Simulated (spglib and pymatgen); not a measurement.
```
CELL_PARAMETERS angstrom
     10.28894     0.00000     0.00000
     -5.14447     8.91048     0.00000
      0.00000     0.00000     7.98880
ATOMIC_POSITIONS crystal
  Ba 0.33333 0.66667 0.00000
  Ba 0.66667 0.33333 0.00000
  Ba 0.66667 0.33333 0.50000
  Ba 0.33333 0.66667 0.50000
  Ba 0.74573 0.00000 0.25000
  Ba 0.25427 0.00000 0.75000
  Ba 0.74573 0.74573 0.75000
  Ba 0.25427 0.25427 0.25000
  Ba 0.00000 0.74573 0.25000
  Ba 0.00000 0.25427 0.75000
  Bi 0.39109 0.00000 0.25000
  Bi 0.60891 0.00000 0.75000
  Bi 0.39109 0.39109 0.75000
  Bi 0.60891 0.60891 0.25000
  Bi 0.00000 0.39109 0.25000
  Bi 0.00000 0.60891 0.75000
```

Task: Compute the reciprocal basis b1, b2, b3 (a_i·b_j = 2π δ_ij).

Result: rows in 1/Å:
```
0.6107  0.3526  0.0000
0.0000  0.7051  0.0000
0.0000  0.0000  0.7865
```

Zone volume 0.3387 Å⁻³.

Task: How many irreducible k-points remain of a Γ-centred 4×4×4 mesh, with time reversal?

Result: 12 of 64.

The structure is the DFT-relaxed one (GGA, GGA+U or r2SCAN) of Materials Project entry mp-29621. Analysis: spglib and pymatgen, 0.01 Å.
